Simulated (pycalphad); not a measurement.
Source of the numbers: pycalphad with the COST 507 light-alloy database (1999); pressure 1 atm. The database dates from 1999; later assessments differ in places, in temperatures and in the compounds included. Phase fractions are per mole of atoms.

### Question
Give the equilibrium state of Ta-0.46Al (at.%) at 500 K.

### Answer
BCC_A2, fraction 0.985, with 0.07 Al at.%; SIGMA, fraction 0.015, with 26.7 Al at.%.

Database names, with the compositions (at.%) that they take in these runs: SIGMA: Ta 73 Al 27. BCC_A2 is bcc.
